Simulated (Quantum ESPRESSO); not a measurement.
**Quadrupole interaction in LuIO (changed cell)**

```
CELL_PARAMETERS angstrom
      3.79991     0.00000     0.00000
      0.00000     3.79991     0.00000
      0.00000     0.00000     9.53242
ATOMIC_POSITIONS crystal
  Lu 0.00000 0.50000 0.37938
  Lu 0.50000 0.00000 0.62062
  I  0.50000 0.00000 0.17982
  I  0.00000 0.50000 0.82018
  O  0.00000 0.00000 0.50000
  O  0.50000 0.50000 0.50000
```
The cell was made here from a computed Materials Project entry: strained by +2 % along the unique axis and by -1 % across it, atoms relaxed (PBE without dispersion, pw.x of a modified build of Quantum ESPRESSO, symmetry kept). The parent is LuIO in P4/nmm; whether this form has been observed was not checked. Stability against distortions was not tested. The layers lie 3.4 Å apart; this gap hangs on dispersion, and neither it nor the stacking was checked against the measured crystal. The run has no spin polarisation.

Convention: |Vzz| is the largest principal value, η_Q = (Vxx − Vyy)/Vzz, |C_Q| = |eQVzz/h|. Cores are frozen. Against all-electron runs on small test molecules, this scheme's |Vzz| missed by −2 to +6 % on O. Lu, I had no test against all-electron runs. Spin–orbit coupling is left out, a limit on Lu, I. Static lattice: thermal averaging is not included.

Quadrupole moments taken as inputs (sizes, barn, from the tables of PySCF and pymatgen): ¹⁷⁵Lu 3.49, ¹²⁷I 0.696, ¹⁷O 0.0256.

**Question.** What do the calculations give at each independent site (field gradients by the PAW reconstruction of the field gradient on a scalar-relativistic PBE ground state (Quantum ESPRESSO, JTH datasets), 22.5 Ha, k-mesh 6×6×3 through Γ)?

**Answer.** 
```
site             site symmetry  Vzz (10²¹ V/m²)   η_Q   ∣C_Q∣ (MHz)
---------------  -------------  ---------------  ----  ------------
Lu (atoms 1, 2)            4mm            14.95  0.00  1260 (¹⁷⁵Lu)
I (atoms 3, 4)             4mm            -3.36  0.00   56.6 (¹²⁷I)
O (atoms 5, 6)            -4m2             1.88  0.00    1.16 (¹⁷O)
```
